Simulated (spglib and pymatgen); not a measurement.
## In$_{3}$GaTe$_{4}$ structure problem

```
In3GaTe4
1.0
   -4.30697     4.30697     3.51004
    4.30697    -4.30697     3.51004
    4.30697     4.30697    -3.51004
In Ga Te
3 1 4
Direct
  0.50000   0.00000   0.50000
  0.00000   0.50000   0.50000
  0.50000   0.50000   0.00000
  0.00000   0.00000   0.00000
  0.40870   0.40870   0.35160
  0.59130   0.94290   0.00000
  0.05710   0.05710   0.64840
  0.94290   0.59130   0.00000
```

Problem. Compute the reciprocal basis b1, b2, b3 (a_i·b_j = 2π δ_ij).

Solution. rows in 1/Å:
```
0.0000  0.7294  0.8950
0.7294  0.0000  0.8950
0.7294  0.7294  0.0000
```

Zone volume 0.9524 Å⁻³.

Problem. How many irreducible k-points remain of a Γ-centred 4×4×4 mesh, with time reversal?

Solution. 13 of 64.

Structure: Materials Project mp-1223857, relaxed with DFT. Analysis: spglib and pymatgen, 0.01 Å.
